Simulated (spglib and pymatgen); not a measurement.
This cell was written in a non-standard basis with a shifted origin.

```yaml
crystal:
  lattice:
    - [-2.94560, -16.45640, 10.16661]
    - [-2.40076, 12.23736, -5.99235]
    - [0.05846, -7.98022, -0.34789]
  atoms:
    - { symbol: Fe, position: [0.31078, 0.70141, 0.25620] }
    - { symbol: Fe, position: [0.11049, 0.70141, 0.75620] }
    - { symbol: Fe, position: [0.00962, 0.40025, 0.25620] }
    - { symbol: Fe, position: [0.31078, 0.00257, 0.55736] }
    - { symbol: Fe, position: [0.91020, 0.70141, 0.25620] }
    - { symbol: Fe, position: [0.31078, 0.70141, 0.95504] }
    - { symbol: Fe, position: [0.21136, 0.00257, 0.25620] }
    - { symbol: Fe, position: [0.61049, 0.20141, 0.25620] }
    - { symbol: Fe, position: [0.91020, 0.40025, 0.95504] }
    - { symbol: Fe, position: [0.11049, 0.20141, 0.75620] }
    - { symbol: Fe, position: [0.11049, 0.70141, 0.25620] }
    - { symbol: Fe, position: [0.91020, 0.70141, 0.55736] }
    - { symbol: N, position: [0.61049, 0.70141, 0.25620] }
    - { symbol: N, position: [0.11049, 0.20141, 0.25620] }
    - { symbol: N, position: [0.61049, 0.20141, 0.75620] }
    - { symbol: N, position: [0.61049, 0.70141, 0.75620] }
    - { symbol: Nb, position: [0.28651, 0.30345, 0.25620] }
    - { symbol: Nb, position: [0.93447, 0.09937, 0.65416] }
    - { symbol: Nb, position: [0.53651, 0.30345, 0.85824] }
    - { symbol: Nb, position: [0.68447, 0.70141, 0.85824] }
    - { symbol: Nb, position: [0.68447, 0.09937, 0.25620] }
    - { symbol: Nb, position: [0.28651, 0.70141, 0.65416] }
    - { symbol: Nb, position: [0.93447, 0.70141, 0.85824] }
    - { symbol: Nb, position: [0.28651, 0.30345, 0.85824] }
    - { symbol: Nb, position: [0.93447, 0.09937, 0.25620] }
    - { symbol: Nb, position: [0.53651, 0.30345, 0.25620] }
    - { symbol: Nb, position: [0.53651, 0.70141, 0.65416] }
    - { symbol: Nb, position: [0.68447, 0.09937, 0.65416] }
```

### Question
Reduce this cell to its standard setting and name the space group.

### Answer
Cubic, point group m-3m, Pearson symbol cF112; the primitive cell holds 28 atoms. Sites, in one of the equivalent choices of origin:

Space group Fd-3m, origin choice 1 (No. 227); a = 11.297 Å, b = 11.297 Å, c = 11.297 Å, α = 90.00°, β = 90.00°, γ = 90.00°

| atom | site | symmetry | x | y | z |
|---|---|---|---|---|---|
| Nb | 48f | 2.mm | 0.0000 | 0.0000 | 0.3010 |
| Fe | 16c | .-3m | 0.1250 | 0.1250 | 0.1250 |
| Fe | 32e | .3m | 0.3253 | 0.3253 | 0.3253 |
| N | 16d | .-3m | 0.6250 | 0.6250 | 0.6250 |

The structure is the DFT-relaxed one (GGA, GGA+U or r2SCAN) of Materials Project entry mp-1194201. (spglib and pymatgen; tolerance 0.01 Å.)
